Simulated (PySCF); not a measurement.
C$_{2}$HO$_{2}$, doublet, at a GFN2-xTB geometry; B3LYP/6-31G* in PySCF.

The PySCF input:
```python
from pyscf import gto, scf, dft

mol = gto.M(
    atom='''
C     0.300152    0.576543   -0.003210
C    -0.046163   -0.740994    0.010741
O     0.816619    1.615152   -0.009464
O    -1.123076   -1.330311   -0.000981
H     0.927721   -1.292015    0.038371
''',
    basis='6-31g*',
    charge=0,
    spin=1,
    verbose=4,
)

mf = dft.UKS(mol)
mf.xc = 'b3lyp'
mf.kernel()
```

The log (banner, timings and long lists left out):

```
PySCF version 2.14.0

[INPUT] verbose = 4
[INPUT] num. atoms = 5
[INPUT] num. electrons = 29
[INPUT] charge = 0
[INPUT] spin (= nelec alpha-beta = 2S) = 1
[INPUT] symmetry False subgroup None
[INPUT] Mole.unit = angstrom
[INPUT] Symbol           X                Y                Z      unit          X                Y                Z       unit  Magmom
[INPUT]  1 C      0.300152000000   0.576543000000  -0.003210000000 AA    0.567205075740   1.089508369035  -0.006066020860 Bohr   0.0
[INPUT]  2 C     -0.046163000000  -0.740994000000   0.010741000000 AA   -0.087235427088  -1.400275719946   0.020297548304 Bohr   0.0
[INPUT]  3 O      0.816619000000   1.615152000000  -0.009464000000 AA    1.543186258116   3.052194929544  -0.017884368043 Bohr   0.0
[INPUT]  4 O     -1.123076000000  -1.330311000000  -0.000981000000 AA   -2.122306057072  -2.513923450496  -0.001853821328 Bohr   0.0
[INPUT]  5 H      0.927721000000  -1.292015000000   0.038371000000 AA    1.753138610008  -2.441554498830   0.072510681126 Bohr   0.0

nuclear repulsion = 94.9375869172872
number of shells = 26
number of NR pGTOs = 112
number of NR cGTOs = 58
basis = 6-31g*
ecp = {}

******** <class 'pyscf.dft.uks.UKS'> ********
method = UKS
initial guess = minao
damping factor = 0
level_shift factor = 0
DIIS = <class 'pyscf.scf.diis.CDIIS'>
diis_start_cycle = 1
diis_space = 8
diis_damp = 0
SCF conv_tol = 1e-09
SCF conv_tol_grad = None
SCF max_cycles = 50
direct_scf = True
direct_scf_tol = 1e-13
number electrons alpha = 15  beta = 14
XC library pyscf.dft.libxc version 7.1.2
    S. Lehtola, C. Steigemann, M. J. T. Oliveira, and M. A. L. Marques,  SoftwareX 7, 1–5 (2018)
XC functionals = b3lyp
    P. J. Stephens, F. J. Devlin, C. F. Chabalowski, and M. J. Frisch,  J. Phys. Chem. 98, 11623 (1994)
radial grids:
    Treutler-Ahlrichs [JCP 102, 346 (1995); DOI:10.1063/1.469408] (M4) radial grids

becke partition: Becke, JCP 88, 2547 (1988); DOI:10.1063/1.454033
pruning grids: <function nwchem_prune>
grids dens level: 3
symmetrized grids: False
atomic radii adjust function: <function treutler_atomic_radii_adjust>
small_rho_cutoff = 0
Set gradient conv threshold to 3.16228e-05
tot grids = 66208
init E= -227.826040039649

cycle= 1 E= -226.927420556071  delta_E= 0.899  |g|= 0.751  |ddm|= 1.86
cycle= 2 E= -223.691968876772  delta_E= 3.24  |g|= 2.29  |ddm|= 2.74
cycle= 3 E= -226.857464008723  delta_E= -3.17  |g|= 0.819  |ddm|= 2.64
cycle= 4 E= -227.155792376797  delta_E= -0.298  |g|= 0.15  |ddm|= 0.704
cycle= 5 E= -227.164730098036  delta_E= -0.00894  |g|= 0.0655  |ddm|= 0.179
cycle= 6 E= -227.16688514098  delta_E= -0.00216  |g|= 0.0252  |ddm|= 0.0715
cycle= 7 E= -227.167194629048  delta_E= -0.000309  |g|= 0.011  |ddm|= 0.0241
cycle= 8 E= -227.167295379169  delta_E= -0.000101  |g|= 0.0042  |ddm|= 0.0202
cycle= 9 E= -227.167311151492  delta_E= -1.58e-05  |g|= 0.000729  |ddm|= 0.00821
cycle= 10 E= -227.167311576292  delta_E= -4.25e-07  |g|= 0.000223  |ddm|= 0.00129
cycle= 11 E= -227.167311616569  delta_E= -4.03e-08  |g|= 7.28e-05  |ddm|= 0.000381
cycle= 12 E= -227.167311623031  delta_E= -6.46e-09  |g|= 1.8e-05  |ddm|= 0.000172
cycle= 13 E= -227.16731162339  delta_E= -3.59e-10  |g|= 1.18e-05  |ddm|= 3.62e-05
Extra cycle  E= -227.16731162326  delta_E= 1.3e-10  |g|= 2.36e-05  |ddm|= 3.04e-05
converged SCF energy = -227.16731162326  <S^2> = 0.75866007  2S+1 = 2.0086414
```
